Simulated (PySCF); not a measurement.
Gas-phase reaction: 2 vinylsilane + SiH₄ = Si + 2 ethylsilane

Computed with PySCF (xtb for GFN2) and rigid-rotor harmonic-oscillator thermochemistry at 1 bar. † marks an energy on the PBE0/def2-TZVP geometry and frequencies; other levels use their own. MP2 and CCSD(T) freeze the core. 6-31G* has spherical d functions here. Open shells (unrestricted): Si (multiplicity 3); the rest are closed-shell singlets. GFN2 has no spin-polarisation term. Spin-orbit splitting is ignored; it lowers the true energy and changes the entropy of Si. MP2 isn't extrapolated to the basis-set limit. CCSD(T) isn't extrapolated to the basis-set limit.

```
level                ΔH°(298 K), kJ
-------------------  --------------
BLYP/def2-TZVP†                 193
CCSD(T)/def2-SVP†               129
CCSD(T)/def2-TZVPP†             154
GFN2-xTB                        237
HF/6-31G*                        70
MP2/def2-SVP†                     …
MP2/def2-TZVPP†                   …
PBE/def2-SVP                      …
LDA/def2-TZVP†                    …
ωB97X-V/def2-TZVP†              165
```

Complete the blanks.


- MP2/def2-SVP†, ΔH°(298 K), kJ: 121
- MP2/def2-TZVPP†, ΔH°(298 K), kJ: 149
- PBE/def2-SVP, ΔH°(298 K), kJ: 145
- LDA/def2-TZVP†, ΔH°(298 K), kJ: 158
